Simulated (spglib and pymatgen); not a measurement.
Simulated powder pattern, Cu Kα, λ = 1.54184 Å (kinematic, ideal powder, no thermal factors, no anomalous dispersion; the 14 strongest lines at most, above 1 %, up to 2θ = 90°):

```
2θ (°)  I/Imax (%)
------  ----------
21.47           19
24.85          9.4
35.42           21
41.80          100
43.75           46
50.97          6.8
55.92          4.6
57.51          2.8
63.60          7.5
67.96           29
74.96           24
79.04          2.5
85.73          3.2
89.72           10
```

Problem. To which candidate does the pattern belong?
A. Y2MgCu2, P4/mbm (No. 127), a = b = 7.6325 Å, c = 3.6975 Å, α = β = γ = 90.00°
B. YMgCu4, F-43m (No. 216), a = b = c = 7.1670 Å, α = β = γ = 90.00°
C. YMgCu, P-62m (No. 189), a = b = 7.4474 Å, c = 3.9857 Å, α = β = 90.00°, γ = 120.00°

Solution. B, YMgCu4, F-43m (No. 216), a = b = c = 7.1670 Å, α = β = γ = 90.00°

Other candidates: Y2MgCu2, DFT-relaxed, Materials Project mp-4901; YMgCu, DFT-relaxed, Materials Project mp-13171.

Structure: Materials Project mp-13172, relaxed with DFT. Analysis: spglib and pymatgen, 0.01 Å.
